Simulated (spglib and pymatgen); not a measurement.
Film: LuSi, Cmcm (No. 63), a = 4.1546 Å, b = 10.2607 Å, c = 3.7443 Å, α = β = γ = 90.00°.

Substrate: GaN, P6₃mc (No. 186), a = b = 3.1889 Å, c = 5.1924 Å, α = β = 90.00°, γ = 120.00°; face (110).

Q: How well do low-index faces of LuSi match GaN (110)? Give a small common cell within about 3 % in length and 1 % in angle.

A: This is not unique; one that fits is lattice matching after Zur and McGill, cells up to 250 Å², about 3 % in length and 1 % in angle, strain as put on the film; geometry alone, chemistry at the interface ignored.

```
film face  film meshes  substrate meshes  area (Å²)  side 1 (Å)  side 2 (Å)  angle (°)  strain 1 (%)  strain 2 (%)
---------  -----------  ----------------  ---------  ----------  ----------  ---------  ------------  ------------
(100)                3                 4      114.7       10.38       11.05       90.0          +1.2          -1.7
(010)               11                 6      172.1        5.52       31.15       90.0          -1.2          +1.8
(001)                8                 6      172.1       10.38       16.57       90.0          +1.2          -0.3
(110)                7                 5      143.4        5.52       25.96       90.0          -0.2          -0.9
```

GaN: Coordinates from mp-804 of the Materials Project (computed, not measured).

Coordinates from mp-1001612 of the Materials Project (computed, not measured). (spglib and pymatgen; tolerance 0.01 Å.)
